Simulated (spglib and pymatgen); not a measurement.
## BaTbO$_{3}$: one structure

```
CELL_PARAMETERS angstrom
     -3.11686     4.43665     3.15428
      3.11686    -4.43665     3.15428
      3.11686     4.43665    -3.15428
ATOMIC_POSITIONS crystal
  Ba 0.76090 0.51090 0.25000
  Ba 0.23910 0.48910 0.75000
  Tb 0.00000 0.00000 0.00000
  Tb 0.50000 0.00000 0.50000
  O  0.20208 0.50000 0.20208
  O  0.79792 0.50000 0.79792
  O  0.79792 0.00000 0.29792
  O  0.20208 0.00000 0.70208
  O  0.66723 0.91723 0.75000
  O  0.33277 0.08277 0.25000
```

Problem. Write the same structure as an XYZ file.

Solution. 
```xyz
10
Lattice="-3.1169 4.4366 3.1543 3.1169 -4.4366 3.1543 3.1169 4.4366 -3.1543" Properties=species:S:1:pos:R:3 pbc="T T T"
Ba     0.0000     2.2183     3.2230
Ba     3.1169     2.2183    -0.0688
Tb     0.0000     0.0000     0.0000
Tb     0.0000     4.4366     0.0000
O      1.5584    -0.4252     1.5771
O      1.5584     4.8619     1.5771
O     -1.5584     4.8619     1.5771
O      1.5584     4.0114    -1.5771
O      3.1169     2.2183     2.6321
O      0.0000     2.2183     0.5222
```

Coordinates from mp-5735 of the Materials Project (computed, not measured). By spglib and pymatgen, symprec 0.01 Å.
